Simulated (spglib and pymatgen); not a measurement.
## TaTi(PO4)3: a form to analyse

Data:

```cif
data_O24P6Ta2Ti2
_chemical_formula_sum 'Ti2 Ta2 P6 O24'
_space_group_name_H-M_alt 'P 1'
_space_group_IT_number 1
_cell_length_a 8.88317
_cell_length_b 8.88317
_cell_length_c 8.88317
_cell_angle_alpha 58.750
_cell_angle_beta 58.750
_cell_angle_gamma 58.750
loop_
_space_group_symop_operation_xyz
  'x, y, z'
loop_
_atom_site_label
_atom_site_type_symbol
_atom_site_fract_x
_atom_site_fract_y
_atom_site_fract_z
_atom_site_occupancy
Ti1 Ti 0.86018 0.86018 0.86018 1
Ti2 Ti 0.36018 0.36018 0.36018 1
Ta1 Ta 0.63926 0.63926 0.63926 1
Ta2 Ta 0.13926 0.13926 0.13926 1
P1 P 0.97046 0.24671 0.53477 1
P2 P 0.53477 0.97046 0.24671 1
P3 P 0.24671 0.53477 0.97046 1
P4 P 0.03477 0.74671 0.47046 1
P5 P 0.74671 0.47046 0.03477 1
P6 P 0.47046 0.03477 0.74671 1
O1 O 0.86311 0.71782 0.49787 1
O2 O 0.49787 0.86311 0.71782 1
O3 O 0.71782 0.49787 0.86311 1
O4 O 0.99787 0.21782 0.36311 1
O5 O 0.21782 0.36311 0.99787 1
O6 O 0.36311 0.99787 0.21782 1
O7 O 0.93846 0.07766 0.71242 1
O8 O 0.71242 0.93846 0.07766 1
O9 O 0.07766 0.71242 0.93846 1
O10 O 0.21242 0.57766 0.43846 1
O11 O 0.57766 0.43846 0.21242 1
O12 O 0.43846 0.21242 0.57766 1
O13 O 0.78872 0.42089 0.55814 1
O14 O 0.55814 0.78872 0.42089 1
O15 O 0.42089 0.55814 0.78872 1
O16 O 0.05814 0.92089 0.28872 1
O17 O 0.92089 0.28872 0.05814 1
O18 O 0.28872 0.05814 0.92089 1
O19 O 0.78494 0.63583 0.00093 1
O20 O 0.00093 0.78494 0.63583 1
O21 O 0.63583 0.00093 0.78494 1
O22 O 0.50093 0.13583 0.28494 1
O23 O 0.13583 0.28494 0.50093 1
O24 O 0.28494 0.50093 0.13583 1
```

Q: What is the symmetry of this crystal? Give space group, standard cell and sites.

A: Trigonal, point group 3m, Pearson symbol hR34; the primitive cell holds 34 atoms. Sites, in one of the equivalent choices of origin:

Space group R3c, hexagonal axes (No. 161); a = 8.7149 Å, b = 8.7149 Å, c = 21.9625 Å, α = 90.00°, β = 90.00°, γ = 120.00°

```csv
atom,site,symmetry,x,y,z
Ti,6a,3.,0.0000,0.0000,0.1398
Ta,6a,3.,0.0000,0.0000,0.3607
P,18b,1,0.3825,0.0531,0.0827
O,18b,1,0.1951,0.1702,0.3071
O,18b,1,0.1971,0.0289,0.0905
O,18b,1,0.0311,0.1995,0.4108
O,18b,1,0.1714,0.1937,0.1928
```

Structure: Materials Project mp-1043735, relaxed with DFT. Analysis: spglib and pymatgen, 0.01 Å.
